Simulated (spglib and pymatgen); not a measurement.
**MgGaAu in P-62m**

```cif
data_Au3Ga3Mg3
_chemical_formula_sum 'Mg3 Ga3 Au3'
_space_group_name_H-M_alt 'P-62m'
_space_group_IT_number 189
_space_group_name_Hall 'P -6 -2'
_cell_length_a 7.27408
_cell_length_b 7.27408
_cell_length_c 3.48515
_cell_angle_alpha 90.000
_cell_angle_beta 90.000
_cell_angle_gamma 120.000
loop_
_atom_site_label
_atom_site_type_symbol
_atom_site_symmetry_multiplicity
_atom_site_Wyckoff_symbol
_atom_site_fract_x
_atom_site_fract_y
_atom_site_fract_z
_atom_site_occupancy
Mg1 Mg 3 f 0.00000 0.61379 0.00000 1
Ga1 Ga 3 g 0.72181 0.72181 0.50000 1
Au1 Au 1 a 0.00000 0.00000 0.00000 1
Au2 Au 2 d 0.33333 0.66667 0.50000 1
```

Task: Decompose the zone-centre vibrations into irreducible representations and say which are IR or Raman active.

Result: Point group -6m2, 9 atoms in the primitive cell, 27 modes. Γ = 2A1' + 2A2' + 7E' + A1'' + 4A2'' + 2E''. Acoustic: E' + A2''. IR active: 6E' + 3A2''. Raman active: 2A1' + 6E' + 2E''. Silent: 2A2' + A1''. (Labels as in phonopy's character tables, standard setting.)

Structure: Materials Project mp-1080605, relaxed with DFT. Analysis: spglib and pymatgen, 0.01 Å.
